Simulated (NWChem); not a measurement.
Species: C2H6HfS; SMILES [Hf](=[S])([CH3])[CH3]

```xyz
10

Hf     0.2781    -0.1668     0.0000
S     -0.2827     1.9774     0.0000
C     -0.7916    -1.0382     1.7195
H     -1.8780    -0.8802     1.6032
H     -0.6167    -2.1300     1.7878
H     -0.5060    -0.5748     2.6803
C     -0.7916    -1.0382    -1.7195
H     -0.6167    -2.1300    -1.7878
H     -1.8780    -0.8802    -1.6032
H     -0.5060    -0.5748    -2.6803
```
Atoms are numbered in this order, from 1.

Program: NWChem. Medium grid unless said otherwise, to which SCAN and Minnesota functionals are sensitive. The geometry was optimised at PBE0/def2-SVP. Not confirmed as a minimum by frequencies. def2 effective core potentials on Hf; no spin-orbit coupling. Total energies of different functionals are on different scales.

```json
[
 {"level": "B3LYP/def2-SVP", "energy (Ha)": "-525.8974", "highest occupied level (eV)": "-6.30", "orbital gap (eV)": "3.52", "dipole (D)": "5.82"},
 {"level": "PBE/def2-SVP", "energy (Ha)": "-525.5953", "highest occupied level (eV)": "-5.49", "orbital gap (eV)": "2.37", "dipole (D)": "5.49"},
 {"level": "revPBE/def2-SVP", "energy (Ha)": "-525.8203", "highest occupied level (eV)": "-5.45", "orbital gap (eV)": "2.41", "dipole (D)": "5.59"},
 {"level": "M06-2X/def2-SVP", "energy (Ha)": "-525.6990", "highest occupied level (eV)": "-7.61", "orbital gap (eV)": "5.50", "dipole (D)": "6.17"},
 {"level": "LDA (Slater exchange, PW92)/def2-SVP", "energy (Ha)": "-523.6036", "highest occupied level (eV)": "-5.62", "orbital gap (eV)": "2.34", "dipole (D)": "5.30"},
 {"level": "r2SCAN0/def2-SVP", "energy (Ha)": "-525.7460", "highest occupied level (eV)": "-6.71", "orbital gap (eV)": "4.34", "dipole (D)": "6.33"},
 {"level": "OLYP/def2-SVP", "energy (Ha)": "-525.8847", "highest occupied level (eV)": "-5.32", "orbital gap (eV)": "2.32", "dipole (D)": "5.61"}
]
```
